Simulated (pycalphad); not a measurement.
Source of the numbers: pycalphad with the COST 507 light-alloy database (1999); pressure 1 atm. These are 1990s assessments: newer ones move some temperatures and phases. Diffusion is slow at the low end, where real alloys seldom reach equilibrium.

Molar enthalpy of Cu-1Al (at.%) in equilibrium (SER reference):

| T (K) | H (kJ/mol) | phases |
|---|---|---|
| 1500 | 46.03 | liquid |
| 1420 | 43.51 | liquid |
| 1380 | 42.25 | liquid |
| 1340 | 27.90 | fcc |
| 1300 | 26.71 | fcc |
| 1260 | 25.53 | fcc |
| 1180 | 23.17 | fcc |
| 1100 | 20.84 | fcc |
| 1020 | 18.54 | fcc |
| 940 | 16.26 | fcc |
| 860 | 14.00 | fcc |
| 780 | 11.78 | fcc |
| 700 | 9.58 | fcc |
| 620 | 7.42 | fcc |
| 540 | 5.29 | fcc |

Cooling from 1380 K to 1340 K, across the freezing range, releases 14.3 kJ/mol, or 227 J/g. The slope is 31 J/(mol K) in the liquid and 30 J/(mol K) just below the solidus, where it includes any heat of precipitation. Liquidus 1358 K, solidus 1358 K. Changes were sought between steps of 40 K, so a narrower field can be missed.
